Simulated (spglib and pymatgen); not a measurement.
# LiInGeO4: one structure

Space group Pnma (No. 62); a = 10.890 Å, b = 6.174 Å, c = 5.069 Å, α = 90.00°, β = 90.00°, γ = 90.00°

| atom | site | symmetry | x | y | z |
|---|---|---|---|---|---|
| Li | 4a | -1 | 0.0000 | 0.0000 | 0.0000 |
| In | 4c | .m. | 0.2278 | 0.7500 | 0.4927 |
| Ge | 4c | .m. | 0.0870 | 0.2500 | 0.4417 |
| O | 8d | 1 | 0.1661 | 0.0322 | 0.2729 |
| O | 4c | .m. | 0.0940 | 0.2500 | 0.7860 |
| O | 4c | .m. | 0.4411 | 0.2500 | 0.2105 |

Primitive lattice vectors (Å):
```
10.8904   0.0000   0.0000
 0.0000   6.1745   0.0000
 0.0000   0.0000   5.0688
```

Task: Give the reciprocal lattice vectors (with 2π) and the volume of the Brillouin zone.

Result: rows in 1/Å:
```
0.5769  0.0000  0.0000
0.0000  1.0176  0.0000
0.0000  0.0000  1.2396
```

Zone volume 0.7278 Å⁻³.

Task: How many irreducible k-points remain of a Γ-centred 4×7×9 mesh, with time reversal?

Result: 60 of 252.

Coordinates from mp-17854 of the Materials Project (computed, not measured). (spglib and pymatgen; tolerance 0.01 Å.)
